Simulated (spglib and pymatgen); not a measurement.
# LaAgO2: a form to analyse

A powder of LaAgO$_{2}$ is trigonal.

Simulated powder pattern, Cu Kα, λ = 1.54184 Å (kinematic, ideal powder, no thermal factors, no anomalous dispersion; the 18 strongest lines at most, above 1 %, up to 2θ = 90°):

| 2θ (°) | I/Imax (%) |
|---|---|
| 14.42 | 4.2 |
| 28.70 | 100 |
| 29.08 | 26 |
| 33.37 | 48 |
| 47.67 | 29 |
| 48.16 | 26 |
| 56.60 | 14 |
| 56.82 | 24 |
| 57.25 | 15 |
| 59.44 | 9.4 |
| 70.10 | 8.1 |
| 77.07 | 11 |
| 77.62 | 6.1 |
| 78.17 | 4.3 |
| 79.52 | 8.3 |
| 80.26 | 8.9 |
| 88.85 | 4.7 |
| 89.21 | 8.9 |

Problem. What lattice and cell parameters give these lines?

Solution. Centring R, a = b = 3.8152 Å, c = 18.4265 Å, α = β = 90.00°, γ = 120.00°. Lines: 14.42° (0003), 28.70° (0 1 -1 2), 29.08° (0006), 33.37° (1 0 -1 4), 47.67° (1 1 -2 0), 48.16° (0 1 -1 8), 56.60° (2 0 -2 2), 56.82° (1 1 -2 6), 57.25° (1 0 -1 10), 59.44° (0 2 -2 4), 70.10° (2 0 -2 8), 77.07° (1 2 -3 2), 77.62° (0 2 -2 10), 78.17° (0 1 -1 14), 79.52° (2 1 -3 4), 80.26° (1 1 -2 12), 88.85° (3 0 -3 0), 89.21° (1 2 -3 8). The structure behind the pattern has space group R-3m, hexagonal axes (No. 166); the lines alone need not fix it.

The structure is the DFT-relaxed one (GGA, GGA+U or r2SCAN) of Materials Project entry mp-753260. (spglib and pymatgen; tolerance 0.01 Å.)
